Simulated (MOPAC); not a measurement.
A run for MOPAC: AM1 on MgS-, 2S+1 = 2, a spin state set in the input, which need not be the lowest, a point of a bond scan (R = 2.160 Å). Charge -1.

```
AM1 1SCF PRECISE CHARGE=-1 UHF MS=0.5 THREADS=1
MgS

Mg     0.00000000 1     0.00000000 1     0.00000000 1
S      0.00000000 1     0.00000000 1     2.15998300 1
```

The log:

```
*******************************************************************************
 **                                                                           **
 **                              MOPAC v23.2.5                                **
 **                                                                           **
 *******************************************************************************
 ** MOPAC's Digital Object Identifier: https://doi.org/10.5281/zenodo.6511958 **
 **                                                                           **
 ** Please cite the open-source release paper for use of this MOPAC version:  **
 ** J. E. Moussa and J. J. P. Stewart (2026)                                  **
 ** MOPAC: An open-source semiempirical molecular orbital program             **
 ** J. Open Source Softw., 11(119), 8025, https://doi.org/10.21105/joss.08025 **
 *******************************************************************************

                              AM1 CALCULATION RESULTS

 *******************************************************************************
 *  AM1        - The AM1 Hamiltonian to be used
 *  UHF        - UNRESTRICTED HARTREE-FOCK CALCULATION
 *
 *
 *
 *                 CHARGE ON SYSTEM = -1
 *
 *
 *
 *  MS=        - IN MECI, MAGNETIC COMPONENT OF SPIN =  0.5
 *  PRECISE    - TIGHTER CRITERIA TO BE USED
 *  1SCF       - DO 1 SCF AND THEN STOP
 *  THREADS=1  - MULTI-THREADING NOT USED
 *  T=         - A TIME OF 172800.0 SECONDS REQUESTED
 *  DUMP=N     - RESTART FILE WRITTEN EVERY 7200.0 SECONDS REQUESTED
 *******************************************************************************
AM1 1SCF PRECISE CHARGE=-1 UHF MS=0.5 THREADS=1
 MgS

   ATOM   CHEMICAL          X               Y               Z
  NUMBER   SYMBOL      (ANGSTROMS)     (ANGSTROMS)     (ANGSTROMS)

     1      Mg          0.00000000  *   0.00000000  *   0.00000000  *
     2       S          0.00000000  *   0.00000000  *   2.15998300  *



          CARTESIAN COORDINATES

    NO.       ATOM           X           Y           Z

     1        Mg          0.0000      0.0000      0.0000
     2         S          0.0000      0.0000      2.1600

 Mg: (AM1): J. J. P. STEWART, J. MOL. MOD., 10, 155-164 (2004)
  S: (AM1): M.J.S. DEWAR, Y-C YUAN, INORGANIC CHEMISTRY, 29, 3881:3890,  (1990)

           Empirical Formula: Mg S  =     2 atoms



      MOLECULAR POINT GROUP   :   C*v


          UHF CALCULATION, NO. OF ALPHA ELECTRONS =    5
                           NO. OF BETA  ELECTRONS =    4

 -------------------------------------------------------------------------------
 AM1 1SCF PRECISE CHARGE=-1 UHF MS=0.5 THREADS=1
 MgS



     1SCF WAS SPECIFIED, SO BFGS WAS NOT USED
     SCF FIELD WAS ACHIEVED


                              AM1 CALCULATION
                                                       MOPAC v23.2.5 Linux




          FINAL HEAT OF FORMATION =         -1.31513 KCAL/MOL =      -5.50251 KJ/MOL


          COSMO AREA              =         82.69 SQUARE ANGSTROMS
          COSMO VOLUME            =         66.10 CUBIC ANGSTROMS

          IONIZATION POTENTIAL    =          2.780431 EV
          ALPHA SOMO LUMO (EV)    =         -2.954  7.751
          BETA  SOMO LUMO (EV)    =         -2.780  3.808
          NO. OF ALPHA ELECTRONS  =          5
          NO. OF BETA  ELECTRONS  =          4
          MOLECULAR WEIGHT        =         56.3650         POINT GROUP:  C*v

          MOLECULAR DIMENSIONS (Angstroms)

            Atom       Atom       Distance
            S     2   Mg     1     2.15998
            S     2   Mg     1     0.00000
           Mg     1    S     2     0.00000


          SCF CALCULATIONS        =          1





   ATOM   CHEMICAL          X               Y               Z
  NUMBER   SYMBOL      (ANGSTROMS)     (ANGSTROMS)     (ANGSTROMS)

     1      Mg          0.00000000  *   0.00000000  *   0.00000000  *
     2       S          0.00000000  *   0.00000000  *   2.15998300  *

                             CARTESIAN COORDINATES

   1   Mg        0.000000000     0.000000000     0.000000000
   2    S        0.000000000     0.000000000     2.159983000


           Empirical Formula: Mg S  =     2 atoms



      MOLECULAR POINT GROUP   :   C*v


          ALPHA EIGENVALUES
  -9.40170  -4.74160  -3.01235  -2.95422  -2.95422   7.75138   7.75138   8.48782


           BETA EIGENVALUES
  -9.07201  -3.98134  -2.78043  -2.78043   3.80757   8.23754   8.23754   9.45246


              NET ATOMIC CHARGES AND DIPOLE CONTRIBUTIONS

  ATOM NO.   TYPE          CHARGE      No. of ELECS.   s-Pop       p-Pop
    1         Mg           0.061333        1.9387     1.20115     0.73751
    2          S          -1.061333        7.0613     1.93892     5.12242
 DIPOLE           X         Y         Z       TOTAL
 POINT-CHG.     0.000     0.000    -5.110     5.110
 HYBRID         0.000    -0.000     0.022     0.022
 SUM            0.000    -0.000    -5.088     5.088


          ATOMIC ORBITAL ELECTRON POPULATIONS

     Atom    s        px        py        pz
    1 Mg   1.20115   0.16358   0.16358   0.41036
    2  S   1.93892   1.83642   1.83642   1.44957


                    (SZ)    =    0.500000
                    (S**2)  =    0.755938


          ATOMIC ORBITAL SPIN POPULATIONS

    Atom   Total    s     px     py     pz
         Atomic
    1 Mg  0.8286  0.621  0.006  0.006  0.195
    2  S  0.1714 -0.005 -0.006 -0.006  0.189

 **********************
 *                    *
 * JOB ENDED NORMALLY *
 *                    *
 **********************




 == MOPAC DONE ==
```

The run finished.

Cost: very roughly 0.04 core-seconds.
